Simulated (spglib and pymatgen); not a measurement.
Simulated powder pattern, Co Kα, λ = 1.79026 Å (kinematic, ideal powder, no thermal factors, no anomalous dispersion; the 14 strongest lines at most, above 1 %, up to 2θ = 90°):

```json
[
 {"2θ (°)": "10.88", "I/Imax (%)": "100"},
 {"2θ (°)": "23.60", "I/Imax (%)": "56"},
 {"2θ (°)": "28.71", "I/Imax (%)": "61"},
 {"2θ (°)": "31.16", "I/Imax (%)": "32"},
 {"2θ (°)": "31.50", "I/Imax (%)": "43"},
 {"2θ (°)": "32.62", "I/Imax (%)": "66"},
 {"2θ (°)": "33.11", "I/Imax (%)": "38"},
 {"2θ (°)": "34.41", "I/Imax (%)": "35"},
 {"2θ (°)": "34.50", "I/Imax (%)": "32"},
 {"2θ (°)": "36.38", "I/Imax (%)": "77"},
 {"2θ (°)": "36.57", "I/Imax (%)": "44"},
 {"2θ (°)": "36.71", "I/Imax (%)": "58"},
 {"2θ (°)": "44.00", "I/Imax (%)": "64"},
 {"2θ (°)": "44.34", "I/Imax (%)": "29"}
]
```

Pick the candidate that matches the pattern.
A. CsPPbO4, Pnma (No. 62), a = 10.0839 Å, b = 5.8016 Å, c = 9.1627 Å, α = β = γ = 90.00°
B. Cs4P2PdSe8, P2₁/c (No. 14), a = 7.7296 Å, b = 13.8843 Å, c = 10.3219 Å, α = γ = 90.00°, β = 93.46°
C. Cs3SnPSe7, P-1 (No. 2), a = 7.7449 Å, b = 10.2495 Å, c = 12.7631 Å, α = 79.53°, β = 88.33°, γ = 69.68°
D. CsPPbSe4, Pnma (No. 62), a = 18.8777 Å, b = 7.2213 Å, c = 6.7719 Å, α = β = γ = 90.00°

D, CsPPbSe4, Pnma (No. 62), a = 18.8777 Å, b = 7.2213 Å, c = 6.7719 Å, α = β = γ = 90.00°

Other candidates: CsPPbO4, DFT-relaxed, Materials Project mp-1192530; Cs4P2PdSe8, DFT-relaxed, Materials Project mp-866688; Cs3SnPSe7, DFT-relaxed, Materials Project mp-1191952.

Coordinates from mp-1193277 of the Materials Project (computed, not measured). By spglib and pymatgen, symprec 0.01 Å.
